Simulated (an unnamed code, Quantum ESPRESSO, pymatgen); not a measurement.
# TlInTe2: relaxed cells against the measured structure

The experiment: a structure determination of TlInTe2 (Materials Letters 9 269 1990; from the Crystallography Open Database) gives coordinates of symmetry I4/mcm and, in the standard setting, a = 8.4780 Å, c = 7.1855 Å; the temperature isn't stated. Of 1 other database entry left by a screen for date, conditions and known doubts (one for each paper, copies merged, outliers from papers on other subjects dropped), 1 agrees within 0.3 % on the edges; its volume differs by +0.3 %. The calculations give a static lattice, without the thermal and zero-point expansion that the measured cell holds, so a cell somewhat smaller than measured can be the better one. How near does each level of theory come, and at what cost?

Main program and level: unnamed code; plane-wave DFT, scalar-relativistic, without spin-orbit coupling; levels PBEsol, LDA, r2SCAN, r2SCAN+rVV10 and PBEsol-D3(BJ), program as each step says.

## Step 1: The structure

Symmetry: I4/mcm, No. 140, tetragonal system. Conventional cell: a = 8.478 Å, b = 8.478 Å, c = 7.186 Å, α = 90.00°, β = 90.00°, γ = 90.00°. Tl has 2 Tl at 3.59 Å and 8 Te at 3.59 Å nearest. Nearest to In lie 4 Te at 2.81 Å. Nearest to Te lie 2 In at 2.81 Å and 4 Tl at 3.59 Å. Farther neighbours and most contacts between anions are not listed.

## Step 2: PBEsol, the base run

The work starts with PBEsol at the base settings of this series. The cutoff is 420 eV.

File input.yaml:

```yaml
crystal:
  lattice:
    - [-4.239, 4.239, 3.59275]
    - [4.239, -4.239, 3.59275]
    - [4.239, 4.239, -3.59275]
  atoms:
    - { symbol: Tl, position: [0.25, 0.25, 0.0] }
    - { symbol: Tl, position: [0.75, 0.75, 0.0] }
    - { symbol: In, position: [0.75, 0.25, 0.5] }
    - { symbol: In, position: [0.25, 0.75, 0.5] }
    - { symbol: Te, position: [0.68, 0.18, 0.86] }
    - { symbol: Te, position: [0.18, 0.32, 0.5] }
    - { symbol: Te, position: [0.32, 0.82, 0.14] }
    - { symbol: Te, position: [0.82, 0.68, 0.5] }
kpoints:
  mp_grid: { grid: [6, 6, 6] }
scf:
  occupations: { method: fermi_dirac, width: 0.05 }
hamiltonian:
  xc: pbesol
  pseudopotentials: { kind: paw, paw: { folder: soft_1 }, xc_functional: pbe }
relax:
  f_tol: 0.01
  max_steps: 60
  cell: { stress_tol: 0.02 }
output:
  forces: true
  stress: true
  write_density: true
  write_potential: true
  elf: true
  volumetric_format: npy
```

Started as:

```bash
dft run input.yaml --threads 4 --pin off --max-ram 16384MiB --backend cpu --events-out ev --progress --plain --runs-dir out
```

Numbers of over 12 decimals in the logs are rounded to 6 here.

Output:

```text
Engine: dft, aarch64-unknown-linux-gnu
Pseudopotentials: kind: paw
Pseudopotential: Tl, paw, valence charge 13, recommended cutoff 420 eV (normal), soft_1/Tl.paw
Pseudopotential: In, paw, valence charge 13, recommended cutoff 420 eV (normal), soft_1/In.paw
Pseudopotential: Te, paw, valence charge 16, recommended cutoff 420 eV (normal), soft_1/Te.paw
Functional definition: PBEsol
  exchange = pbesol_x
  correlation = pbesol_c
Crystal: 8 atoms, lattice volume = 258.234 Å³
Basis set: ecut = 420 eV, 5065 PW (Γ), exchange–correlation on 96×96×96 points (8 copies of the dense FFT grid, shifted against one another)
Bands: 70, of which v1, the nominal top of the filled ones, is band 58 counted from 1 (57 counted from 0)
Symmetry: 16 space group operations
Space group: I4/mcm (ITA 140), of the structure as read, at distance tolerance 6.4e-5 Å
k-points: 30 of 216
Non-local potential: Tl, projectors of the file, l = 0: 2, l = 1: 2, l = 2: 2, l = 3: 1
Non-local potential: In, projectors of the file, l = 0: 2, l = 1: 2, l = 2: 2, l = 3: 1
Non-local potential: Te, projectors of the file, l = 0: 2, l = 1: 2, l = 2: 2, l = 3: 1
PAW form: soft (Blöchl's): semilocal exchange-correlation on the pseudo side does not see the compensation charge
PAW frozen core: Tl, regenerated for the run's functional, and the local potential with it (the file was generated under x = pbe(κ = 0.804, μ = 0.219515), c = pbe(β = 0.066725))
PAW frozen core: In, regenerated for the run's functional, and the local potential with it (the file was generated under x = pbe(κ = 0.804, μ = 0.219515), c = pbe(β = 0.066725))
PAW frozen core: Te, regenerated for the run's functional, and the local potential with it (the file was generated under x = pbe(κ = 0.804, μ = 0.219515), c = pbe(β = 0.066725))
PAW one-centre angular grid: Tl, 590 points (default); XC on 64 Gauss nodes
PAW one-centre angular grid: In, 590 points (default); XC on 64 Gauss nodes
PAW one-centre angular grid: Te, 590 points (default); XC on 64 Gauss nodes
Initial density: superposition of atomic densities (chi_scale 0.1, normalization cell, long waves kept (reshape's long-wave potential 0.02 eV rms))
Initial wavefunctions: pseudopotential atomic-orbital guess
Functional: x = pbesol(κ = 0.804, μ = 0.123457), c = pbesol(β = 0.046)
SCF iter   1: F=—  HF=-61255.685881 eV  |F-HF|=—  |Δ(HF+E_count)|=         —  Δρ=1.93e-2  dr2=1.24e0  ethr=3.10e-3  ⟨swp⟩=6.8  Hψ=9196  notcnv=0  defer=15
preconditioner: auto → Resta (q_TF=auto, 2.388 Å⁻¹)  ε∞=3.7  [insulator: Δε(μ)=0.286 eV  Ē_g=12.360 eV  σ=0.050 eV  W_gap=0.89  n_scr=62 (ndim 8)  ℏωp=20.1 eV  f_vac=0.000  D(μ)=0.02/eV (n_scr^D=0)  ε∞_Penn≈3.7]
SCF iter   2: F=—  HF=-61255.337029 eV  |F-HF|=—  |Δ(HF+E_count)|=   3.49e-1  Δρ=1.01e-2  dr2=2.83e-1  ethr=1.07e-3  ⟨swp⟩=3.9  Hψ=4466  notcnv=0  defer=147
SCF iter   3: F=—  HF=-61255.275360 eV  |F-HF|=—  |Δ(HF+E_count)|=   6.17e-2  Δρ=2.35e-3  dr2=1.71e-2  ethr=2.44e-4  ⟨swp⟩=3.5  Hψ=2967  notcnv=0  defer=147
SCF iter   4: F=—  HF=-61255.273393 eV  |F-HF|=—  |Δ(HF+E_count)|=   1.97e-3  Δρ=3.89e-4  dr2=5.41e-4  ethr=1.47e-5  ⟨swp⟩=2.2  Hψ=2903  notcnv=0  defer=136
SCF iter   5: F=—  HF=-61255.273554 eV  |F-HF|=—  |Δ(HF+E_count)|=   1.61e-4  Δρ=1.46e-4  dr2=6.01e-5  ethr=4.66e-7  ⟨swp⟩=2.0  Hψ=3102  notcnv=0  defer=136
SCF iter   6: F=—  HF=-61255.273691 eV  |F-HF|=—  |Δ(HF+E_count)|=   1.37e-4  Δρ=3.79e-5  dr2=4.63e-6  ethr=5.18e-8  ⟨swp⟩=2.0  Hψ=3139  notcnv=0  defer=136
SCF iter   7: F=—  HF=-61255.273691 eV  |F-HF|=—  |Δ(HF+E_count)|=   1.32e-8  Δρ=8.27e-6  dr2=1.79e-7  ethr=3.99e-9  ⟨swp⟩=2.0  Hψ=3092  notcnv=0  defer=136
SCF iter   8: F=-61255.273691 eV  HF=-61255.273691 eV  |F-HF|=3.94e-9  |Δ(HF+E_count)|=   8.72e-8  Δρ=1.80e-6  dr2=8.49e-9  ethr=8.62e-11  ⟨swp⟩=8.5  Hψ=13246  notcnv=0
SCF 1 converged in 8 iterations: F = -61255.273691 eV  dr2 = 8.49e-9
  greatest PAW one-centre occupation: 0.998 electrons in one spin orbital (limit 2), on the Te atom at site 7 (counted from 0), in its partial waves of l = 2
relax step   1: F+E_penalty+E_count = -61255.27369130 eV  Δ(F+E_penalty+E_count) = +0.000e0 eV  max|allowed force component| = 1.628e-1 eV/Å  Δτ_max = 0.0000 Å  P = -0.083 GPa  Ω = 258.234 Å³  (8 SCF iters, dr2 threshold 1.00e-7 eV, accepted)
[...]
relax step   2: F+E_penalty+E_count = -61255.29655299 eV  Δ(F+E_penalty+E_count) = -2.286e-2 eV  max|allowed force component| = 8.179e-2 eV/Å  Δτ_max = 0.0692 Å  P = -0.324 GPa  Ω = 252.691 Å³  energy of the carried Pulay correction = +7.982e-4 eV  (5 SCF iters, dr2 threshold 8.00e-7 eV, accepted)
[...]
relax step   3: F+E_penalty+E_count = -61255.30139189 eV  Δ(F+E_penalty+E_count) = -4.839e-3 eV  max|allowed force component| = 6.464e-3 eV/Å  Δτ_max = 0.0145 Å  P = -0.063 GPa  Ω = 252.364 Å³  energy of the carried Pulay correction = +8.461e-4 eV  (4 SCF iters, dr2 threshold 4.18e-7 eV, accepted)
[...]
relax step   4: F+E_penalty+E_count = -61255.30160650 eV  Δ(F+E_penalty+E_count) = -2.146e-4 eV  max|allowed force component| = 1.062e-3 eV/Å  Δτ_max = 0.0000 Å  P = +0.001 GPa  Ω = 251.933 Å³  energy of the carried Pulay correction = +9.096e-4 eV  (4 SCF iters, dr2 threshold 1.79e-8 eV, accepted)
[...]
relax step   5: F+E_penalty+E_count = -61255.30070869 eV  Δ(F+E_penalty+E_count) = +8.978e-4 eV  max|allowed force component| = 1.072e-3 eV/Å  Δτ_max = 0.0000 Å  P = +0.000 GPa  Ω = 251.933 Å³  stress off target by 1.10e-2 GPa  SCF on the basis re-selected at this cell (its energy is not comparable with the rows above)  (6 SCF iters)
basis re-selected at this cell: Δ(F+E_penalty+E_count) = +8.978e-4 eV, ΔP = -0.000 GPa vs the last step (what re-selecting the basis moved, of the pressure what is left beyond the Pulay correction that the steps carried, after the strain that the cell walked since its last selection, with what the two solves' SCF thresholds leave and, on support functions, any second-order correction that the steps lacked; it is no m [...]
SCF converged after 6 iterations
Free energy (F): -61255.300709 eV
Harris-Foulkes:  -61255.300709 eV  (|F-HF|=1.46e-11)
Internal energy: -61255.300253 eV  (E = F + TS)
E sigma→0 (E₀):  -61255.300481 eV
Entropy (-TS):   -0.000456 eV (-0.057 meV/atom)
Fermi energy:    8.890516 eV
--- Per-component energies (eV) ---
  E_band       = -1129.533721
  E_kinetic    = 1658.832475
  E_local      = -10550.354621  (includes V_loc(G=0)·N_el)
  E_nonlocal   = 1566.812179
  E_hartree    = 4825.503756
  E_xc         = -1139.488588
  E_vxc        = -834.683720  (∫ρ·V_xc dr)
  E_paw        = -46725.616466  (= ΣΔE_a)
  E_vpaw       = -2621.148140  (= ΣTr[D̂ρ^β])
  E_aug_tail   = 0.000525  (compensation charges beyond the density's cutoff)
  E_ewald      = -10893.037231
  E_core_change = 2.047717  (= ΣΔE_core)
  E_smearing   = -0.000456  (= −TS)
  E_closure    = 0.000000  (closes the sum)
  Σ components = -61255.300709   (vs F -61255.300709, Δ=0.00e0)
--- Forces (eV/Å), atoms counted from 1 ---
  atom   1  Tl    -0.00000000     0.00000000     0.00000000
  atom   2  Tl     0.00000000     0.00000000     0.00000000
  atom   3  In    -0.00000000    -0.00000000     0.00000000
  atom   4  In     0.00000000     0.00000000     0.00000000
  atom   5  Te     0.00107204     0.00107204     0.00000000
  atom   6  Te    -0.00107204     0.00107204     0.00000000
  atom   7  Te    -0.00107204    -0.00107204     0.00000000
  atom   8  Te     0.00107204    -0.00107204     0.00000000
  max |Σ_I F_I| component: 4.55e-18 eV/Å
--- Stress (GPa, compression-positive) ---
       -0.005239       0.000000       0.000000
        0.000000      -0.005239       0.000000
        0.000000       0.000000       0.010985
  P = ⅓ Tr σ = 0.0002 GPa (0.002 kbar)
--- Band table (eV; the first three rows and the last of 30) ---
  k-point 0: bands = [... 54 lower, 7.4260, 7.4260, 8.0120, 8.0335, 10.3260, 11.1881, 11.9311, 12.2549, ... 8 higher]
  k-point 1: bands = [... 54 lower, 7.0456, 7.7334, 7.9837, 8.1467, 10.0495, 10.8317, 11.4659, 12.1867, ... 8 higher]
  k-point 2: bands = [... 54 lower, 6.8458, 7.7151, 7.8796, 8.0345, 10.1472, 10.1561, 10.6781, 11.1310, ... 8 higher]
  k-point 29: bands = [... 54 lower, 7.4326, 7.4326, 8.0814, 8.7889, 9.2381, 9.9728, 11.0120, 11.0120, ... 8 higher]
--- Relaxed structure (4 steps of the walk, 4 accepted, 1 SCFs on fresh bases) ---
  F+E_penalty+E_count = -61255.30070869 eV   max|allowed force component| = 1.072e-3 eV/Å   (the final SCF, on the basis selected at the relaxed cell)
  cell:  # Å, volume = 251.9326 Å³
    - [-4.202736, 4.202736, 3.565825]
    - [4.202736, -4.202736, 3.565825]
    - [4.202736, 4.202736, -3.565825]
  atoms:
    - { symbol: Tl, position: [0.250000, 0.250000, 4.60482997628576e-19] }
    - { symbol: Tl, position: [0.750000, 0.750000, 4.604829976285762e-19] }
    - { symbol: In, position: [0.750000, 0.25, 0.500000] }
    - { symbol: In, position: [0.25, 0.750000, 0.500000] }
    - { symbol: Te, position: [0.684569, 0.184569, 0.869137] }
    - { symbol: Te, position: [0.184569, 0.315431, 0.5] }
    - { symbol: Te, position: [0.315431, 0.815431, 0.130863] }
    - { symbol: Te, position: [0.815431, 0.684569, 0.5] }
```

Run time: 31 s. Hardware: 4 threads of Arm Neoverse V2, shared host; peak memory 1.1 GiB.

The PAW files were generated with PBE; the program regenerates their frozen core and local potential for this functional.

The steps of the relaxation:

```
step  energy less that of the first step (eV)  largest force component (eV/Å)  pressure (GPa)  volume (Å³)
   1                                   0.0000                          0.1628           -0.08       258.23
   2                                  -0.0229                          0.0818           -0.32       252.69
   3                                  -0.0277                          0.0065           -0.06       252.36
   4                                  -0.0279                          0.0011            0.00       251.93
  5*                                  -0.0270                          0.0011            0.00       251.93
```

Relaxation steps marked * repeat the geometry before them on a plane-wave basis chosen anew for their cell, so energy and pressure can jump there.

The run keeps the 16 symmetry operations that it works with, so distortions that break them were not tested.

```
conventional cell, symmetrised  before  after  change
                         a (Å)   8.478  8.405  -0.9 %
                         b (Å)   8.478  8.405  -0.9 %
                         c (Å)   7.186  7.132  -0.7 %
              volume (Å³/atom)   32.28  31.49  -2.4 %
```

The atoms that moved most (Å, as changes of fractional coordinates times the final cell):

```
atom      dx      dy     dz  length
 Te5   0.038   0.038  0.000   0.054
 Te6  -0.038   0.038  0.000   0.054
 Te7  -0.038  -0.038  0.000   0.054
 Te8   0.038  -0.038  0.000   0.054
```

The relaxed structure:

```
Tl In Te
1.0
    -4.20274    4.20274    3.56583
     4.20274   -4.20274    3.56583
     4.20274    4.20274   -3.56583
Tl In Te
2 2 4
Direct
  0.25000 0.25000 0.00000
  0.75000 0.75000 0.00000
  0.75000 0.25000 0.50000
  0.25000 0.75000 0.50000
  0.68457 0.18457 0.86914
  0.18457 0.31543 0.50000
  0.31543 0.81543 0.13086
  0.81543 0.68457 0.50000
```

Conventional cell: a = 8.4055 Å (-0.86 %), c = 7.1316 Å (-0.75 %); volume 31.492 Å³ an atom.

PBEsol: volume error -2.4 %.

Valence density in the ac plane of the conventional cell at fractional y = 0.000, with atoms of Tl and In within 0.2 Å of it. It is the smooth field of the valence electrons, not physical close to the nuclei.

Ten steps, logarithmic in the rise over the least value, from '0' (0.05 × 1e0 e/Å³) to '9' (9.46 × 1e0 e/Å³), each cell a mean:
```
100000111111111111000001
321000011122221110000123
653100001235543110001245
875200001368874210001467
986310001479986210002478
876310001379985210002478
764200001257763210001357
442100011223432110000134
211000011111111111000011
000000111111111111000000
100000111111111111000001
321000011122221110000123
653100001235543110001245
875200001368874210001467
986310001479986210002478
876310001379985210002478
764200001257763210001357
442100011223432110000134
211000011111111111000011
000000111111111111000000
```
Columns run along a (8.4 Å), rows up along c (7.1 Å), edges of the conventional cell, whose origin can differ from the input's. Atoms in or near the plane, at fractional coordinates: Tl at (0.00, 0.25), Tl at (0.00, 0.75), In at (0.50, 0.75), In at (0.50, 0.25).

ELF in the ac plane of the conventional cell at fractional y = 0.000, with atoms of Tl and In within 0.2 Å of it. It is the smooth field of the valence electrons, not physical close to the nuclei.

Values, 11 rows by 16 columns, each cell a mean:
```
0.25 0.18 0.11 0.24 0.44 0.45 0.34 0.22 0.20 0.29 0.43 0.46 0.32 0.13 0.15 0.23
0.33 0.38 0.23 0.12 0.23 0.31 0.25 0.20 0.19 0.24 0.30 0.27 0.14 0.17 0.35 0.35
0.08 0.32 0.32 0.10 0.10 0.21 0.23 0.06 0.02 0.19 0.22 0.14 0.07 0.24 0.39 0.11
0.24 0.38 0.26 0.11 0.18 0.27 0.24 0.17 0.14 0.22 0.26 0.23 0.11 0.19 0.38 0.29
0.32 0.24 0.13 0.21 0.40 0.43 0.32 0.22 0.21 0.28 0.41 0.43 0.28 0.13 0.20 0.31
0.13 0.09 0.11 0.30 0.47 0.47 0.34 0.21 0.18 0.29 0.44 0.49 0.37 0.15 0.09 0.12
0.38 0.31 0.16 0.18 0.35 0.40 0.29 0.23 0.22 0.26 0.37 0.38 0.23 0.14 0.26 0.36
0.16 0.37 0.29 0.10 0.14 0.24 0.23 0.12 0.08 0.21 0.24 0.18 0.09 0.22 0.39 0.21
0.11 0.34 0.31 0.10 0.12 0.22 0.23 0.08 0.04 0.20 0.23 0.16 0.08 0.23 0.39 0.15
0.38 0.35 0.19 0.14 0.29 0.36 0.27 0.22 0.21 0.25 0.34 0.33 0.18 0.14 0.31 0.38
0.17 0.12 0.11 0.27 0.47 0.47 0.35 0.21 0.19 0.30 0.44 0.49 0.35 0.14 0.11 0.16
```
Columns run along a (8.4 Å), rows up along c (7.1 Å), edges of the conventional cell, whose origin can differ from the input's. Atoms in or near the plane, at fractional coordinates: Tl at (0.00, 0.25), Tl at (0.00, 0.75), In at (0.50, 0.75), In at (0.50, 0.25).

## Step 3: LDA

The local density approximation comes next; it usually gives cells that are too small.

Edit input.yaml of step 2 so:

```diff
@@ -19,3 +19,3 @@
 hamiltonian:
-  xc: pbesol
+  xc: lda
   pseudopotentials: { kind: paw, paw: { folder: soft_1 }, xc_functional: pbe }
@@ -28,5 +28 @@
   stress: true
-  write_density: true
-  write_potential: true
-  elf: true
-  volumetric_format: npy
```

Output:

```text
[...]
Crystal: 8 atoms, lattice volume = 258.234 Å³
Basis set: ecut = 420 eV, 5065 PW (Γ)
Bands: 70, of which v1, the nominal top of the filled ones, is band 58 counted from 1 (57 counted from 0)
Symmetry: 16 space group operations
[...]
k-points: 30 of 216
[...]
atoms:
    - { symbol: Tl, position: [0.25, 0.25, -4.092294116482209e-19] }
    - { symbol: Tl, position: [0.75, 0.75, -4.092294116482209e-19] }
    - { symbol: In, position: [0.75, 0.250000, 0.5] }
    - { symbol: In, position: [0.250000, 0.75, 0.5] }
    - { symbol: Te, position: [0.686098, 0.186098, 0.872197] }
    - { symbol: Te, position: [0.186098, 0.313902, 0.5] }
    - { symbol: Te, position: [0.313902, 0.813902, 0.127803] }
    - { symbol: Te, position: [0.813902, 0.686098, 0.5] }
[key lines of the parts left out:]
SCF converged after 6 iterations
Free energy (F): -60522.412080 eV
Fermi energy:    9.302679 eV
P = ⅓ Tr σ = -0.0043 GPa (-0.043 kbar)
```

Elapsed: 23 s, on 4 threads; peak memory 1 GiB; 92 s of CPU time.

Conventional cell: a = 8.2866 Å (-2.26 %), c = 7.0462 Å (-1.94 %); volume 30.240 Å³ an atom.

LDA: volume error -6.3 %, against -2.4 % for PBEsol; the edges move by 1.41 % at most.

## Step 4: PBEsol, fixed cell

Holding the measured cell shows how hard the functional pushes on it, and relaxing the atoms shows whether the given positions are at rest.

Edit input.yaml of step 3 so:

```diff
@@ -19,3 +19,3 @@
 hamiltonian:
-  xc: lda
+  xc: pbesol
   pseudopotentials: { kind: paw, paw: { folder: soft_1 }, xc_functional: pbe }
@@ -24,3 +24,2 @@
   max_steps: 60
-  cell: { stress_tol: 0.02 }
 output:
```

Output:

```text
[...]
- { symbol: Tl, position: [0.250000, 0.250000, -2.557683822801379e-19] }
    - { symbol: Tl, position: [0.750000, 0.750000, -2.5576838228013782e-19] }
    - { symbol: In, position: [0.750000, 0.25, 0.500000] }
    - { symbol: In, position: [0.25, 0.750000, 0.500000] }
    - { symbol: Te, position: [0.682682, 0.182682, 0.865363] }
    - { symbol: Te, position: [0.182682, 0.317318, 0.5] }
    - { symbol: Te, position: [0.317318, 0.817318, 0.134637] }
    - { symbol: Te, position: [0.817318, 0.682682, 0.5] }
[key lines of the parts left out:]
SCF converged after 2 iterations
Free energy (F): -61255.288153 eV
Fermi energy:    8.520336 eV
P = ⅓ Tr σ = -0.6250 GPa (-6.250 kbar)
```

Wall time 15 s (4 threads); peak memory 1 GiB; 60 s of CPU time.

Fixed cell: the pressure is -0.6 GPa, so this level wants a smaller cell; atoms move by 0.032 Å at most.

## Step 5: r2SCAN

The meta-GGA r2SCAN adds the kinetic-energy density and is more flexible than a GGA; it wants a higher cutoff. The cutoff is 500 eV.

Edit input.yaml of step 4 so:

```diff
@@ -19,4 +19,4 @@
 hamiltonian:
-  xc: pbesol
-  pseudopotentials: { kind: paw, paw: { folder: soft_1 }, xc_functional: pbe }
+  xc: r2scan
+  pseudopotentials: { kind: paw, paw: { folder: soft_1 } }
 relax:
@@ -24,2 +24,3 @@
   max_steps: 60
+  cell: { stress_tol: 0.02 }
 output:
```

Output:

```text
[...]
Crystal: 8 atoms, lattice volume = 258.234 Å³
Basis set: ecut = 500 eV, 6561 PW (Γ), exchange–correlation on 216×216×216 points (64 copies of the dense FFT grid, shifted against one another)
Bands: 70, of which v1, the nominal top of the filled ones, is band 58 counted from 1 (57 counted from 0)
Symmetry: 16 space group operations
[...]
k-points: 30 of 216
[...]
atoms:
    - { symbol: Tl, position: [0.250000, 0.250000, 0] }
    - { symbol: Tl, position: [0.750000, 0.750000, 0] }
    - { symbol: In, position: [0.750000, 0.25, 0.500000] }
    - { symbol: In, position: [0.25, 0.750000, 0.500000] }
    - { symbol: Te, position: [0.677270, 0.177270, 0.854539] }
    - { symbol: Te, position: [0.177270, 0.322730, 0.5] }
    - { symbol: Te, position: [0.322730, 0.822730, 0.145461] }
    - { symbol: Te, position: [0.822730, 0.677270, 0.5] }
[key lines of the parts left out:]
SCF converged after 7 iterations
Free energy (F): -62128.190946 eV
Fermi energy:    7.862114 eV
P = ⅓ Tr σ = 0.0084 GPa (0.084 kbar)
```

It took 57 s on 4 threads; peak memory 1.8 GiB.

The PAW files were generated with PBE; the program regenerates their frozen core for this functional.

Conventional cell: a = 8.6580 Å (+2.12 %), c = 7.2771 Å (+1.28 %); volume 34.094 Å³ an atom.

r2SCAN: volume error +5.6 %, against -2.4 % for PBEsol; the edges move by 3.00 % at most.

(Part 1 of 2 ends here.)

[Logs are printed without paths, hosts, clocks, repeated set-up lines and the standing remarks that a program may print on its own settings, such as how far it seeks lower states.]

[Hosts, paths, dates, database ids (printed as entryN), source tags and the programs' standing remarks are cut or masked in the printed files.]

[Quantum ESPRESSO's closing line is left out.]

[This study's Quantum ESPRESSO runs used version 7.5.]
